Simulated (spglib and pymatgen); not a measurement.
```cif
data_Nd3O6Rb3
_chemical_formula_sum 'Rb3 Nd3 O6'
_space_group_name_H-M_alt 'R-3m :H'
_space_group_IT_number 166
_space_group_name_Hall '-R 3 2"'
_cell_length_a 3.64391
_cell_length_b 3.64391
_cell_length_c 19.66696
_cell_angle_alpha 90.000
_cell_angle_beta 90.000
_cell_angle_gamma 120.000
loop_
_atom_site_label
_atom_site_type_symbol
_atom_site_symmetry_multiplicity
_atom_site_Wyckoff_symbol
_atom_site_fract_x
_atom_site_fract_y
_atom_site_fract_z
_atom_site_occupancy
Rb1 Rb 3 a 0.00000 0.00000 0.00000 1
Nd1 Nd 3 b 0.00000 0.00000 0.50000 1
O1 O 6 c 0.00000 0.00000 0.22745 1
```

Task: List the strongest reflections for neutron radiation (λ = 1.5401 Å).

Result: Simulated powder pattern, neutron, λ = 1.5401 Å (kinematic, ideal powder, no thermal factors, coherent scattering alone; the 30 strongest lines at most, above 1 %, up to 2θ = 90°):

| 2θ (°) | d (Å) | I/Imax (%) | hkl |
|---|---|---|---|
| 13.49 | 6.556 | 9.4 | (0003) |
| 27.17 | 3.278 | 4.2 | (0006) |
| 29.70 | 3.005 | 2.8 | (0 1 -1 2) |
| 33.71 | 2.656 | 100 | (1 0 -1 4) |
| 36.46 | 2.461 | 6.9 | (0 1 -1 5) |
| 41.27 | 2.185 | 4.2 | (0009) |
| 43.06 | 2.098 | 11 | (1 0 -1 7) |
| 46.79 | 1.939 | 36 | (0 1 -1 8) |
| 50.00 | 1.822 | 57 | (1 1 -2 0) |
| 52.04 | 1.755 | 4.5 | (1 1 -2 3) |
| 54.95 | 1.669 | 12 | (1 0 -1 10) |
| 56.05 | 1.639 | 4.0 | (0 0 0 12) |
| 57.84 | 1.592 | 6.6 | (1 1 -2 6) |
| 59.34 | 1.556 | 9.3 | (0 1 -1 11) |
| 61.67 | 1.502 | 36 | (0 2 -2 4) |
| 63.45 | 1.464 | 2.7 | (2 0 -2 5) |
| 66.77 | 1.399 | 12 | (1 1 -2 9) |
| 68.07 | 1.376 | 5.5 | (0 2 -2 7) |
| 68.73 | 1.364 | 5.7 | (1 0 -1 13) |
| 70.89 | 1.328 | 19 | (2 0 -2 8) |
| 73.74 | 1.283 | 17 | (0 1 -1 14) |
| 77.47 | 1.231 | 7.4 | (0 2 -2 10) |
| 78.39 | 1.218 | 15 | (1 1 -2 12) |
| 81.22 | 1.183 | 6.2 | (2 0 -2 11) |
| 83.26 | 1.159 | 49 | (2 1 -3 4) |
| 84.49 | 1.145 | 2.1 | (1 0 -1 16) |
| 84.85 | 1.141 | 3.8 | (1 2 -3 5) |
| 89.08 | 1.098 | 8.1 | (2 1 -3 7) |
| 89.62 | 1.093 | 7.5 | (0 0 0 18) |
| 89.69 | 1.092 | 4.2 | (0 2 -2 13) |

The structure is the DFT-relaxed one (GGA, GGA+U or r2SCAN) of Materials Project entry mp-7973. Analysis: spglib and pymatgen, 0.01 Å.
